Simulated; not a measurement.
Band structure of MnSb (I4_1md, 4 atoms in the cell).

```
MnSb
1.0
   -1.87052     1.87052     6.33268
    1.87052    -1.87052     6.33268
    1.87052     1.87052    -6.33268
Mn Sb
2 2
Cartesian
  0.00000   0.00000   9.49901
  0.00000   1.87052   0.00000
  0.00000   0.00000   2.10245
  0.00000   1.87053   5.26879
```
Moments meant for the start (each program seeds them in its own way; μB, in the order of the atoms Mn Mn Sb Sb): 4.0 4.0 0.0 0.0.

Method: PBE (plane waves, PAW).

Settings: kpoints.mp_grid.grid = 8 8 8; hamiltonian.xc = pbe; hamiltonian.pseudopotentials = {kind: paw} (the program's default PAW files); magnetization.spin_polarized = true; scf.occupations.method = cold; scf.occupations.width = 0.0073 Ry; kpoints.band_path.npoints = 6.

The starting cell was generated: these elements placed on a structure prototype, without a prior relaxation; it need not be a known phase or ordering of this composition. Spin-orbit coupling is off. The magnetic order is the one reached from the typed start; others were not searched systematically. The program warned that, by what it read of turns of the moments, another magnetic order lies lower.

Levels in eV from the Fermi level, bands 31 to 38 of the first spin channel:
| point | 31 | 32 | 33 | 34 | 35 | 36 | 37 | 38 |
|---|---|---|---|---|---|---|---|---|
| Γ | -1.90 | 0.78 | 0.78 | 0.98 | 0.98 | 2.70 | 3.19 | 3.74 |
| X | -1.79 | -1.79 | -1.07 | -1.07 | 0.55 | 0.55 | 1.41 | 1.41 |
| Y | -1.79 | -1.79 | -0.98 | -0.98 | 0.62 | 0.62 | 1.46 | 1.46 |
| S | -2.15 | -1.68 | -1.24 | 0.67 | 2.29 | 2.60 | 3.07 | 5.33 |
| Z | -0.76 | -0.76 | -0.50 | -0.50 | 2.65 | 2.65 | 3.77 | 3.77 |
| S1 | -2.15 | -1.68 | -1.24 | 0.67 | 2.29 | 2.60 | 3.07 | 5.33 |
| N | -2.16 | -1.73 | -1.28 | 0.32 | 2.50 | 2.92 | 3.74 | 5.45 |
| P | -1.84 | -1.84 | -1.08 | -1.08 | 0.27 | 0.27 | 2.08 | 2.08 |
| Y1 | -1.79 | -1.79 | -0.98 | -0.98 | 0.62 | 0.62 | 1.46 | 1.46 |

Bands cross the Fermi level along this path, so the cell is metallic at this level.

The net moment of the cell came out as 6.95 μB.

Keys are those of the program.
